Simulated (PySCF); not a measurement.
Delta-SCF ions had no search for a lower state. Excitations are Tamm–Dancoff values on a coarser integration grid. The basis has no diffuse functions, so Rydberg states are missing or too high.

# C3H9BrGeO3, SMILES `[O](C)[Ge]([O]C)([Br])[O]C` (charge 0, multiplicity 1)

Calculation: PySCF with PBE0-D3(BJ)/def2-TZVP // PBE0-D3(BJ)/def2-SVP.

* **HOMO**: -8.37 eV
* **dipole moment**: 0.29 D
* **HOMO–LUMO gap**: 7.79 eV
* **LUMO**: -0.57 eV
* **S1 excitation (TDA)**: 6.34 eV
* **S1 oscillator strength**: 0.004
* **brightest of the four lowest singlets (TDA)**: 6.68 eV
* **T1 excitation (TDA)**: 5.94 eV
* **S1–T1 gap (TDA)**: 0.41 eV
* **vertical ionisation energy (Delta-SCF)**: 10.06 eV
* **total energy**: -4995.8658 Ha
* **cost**: around 18 core-minutes (rough)

```xyz
17

C     -2.1181    -1.7647     0.0898
O     -0.8131    -1.4347     0.5056
Ge    -0.0012     0.0001    -0.0718
Br     0.0688    -0.0182    -2.3782
O     -0.8664     1.4126     0.4827
C     -0.4681     2.7131     0.1148
O      1.6237     0.0370     0.5685
C      2.5747    -0.9453     0.2289
H     -2.3734    -2.7398     0.5300
H     -2.1928    -1.8513    -1.0088
H     -2.8576    -1.0218     0.4343
H      0.5308     2.9631     0.5113
H     -1.1974     3.4191     0.5384
H     -0.4544     2.8465    -0.9816
H      2.2831    -1.9429     0.5993
H      3.5287    -0.6646     0.6991
H      2.7328    -1.0081    -0.8625
```
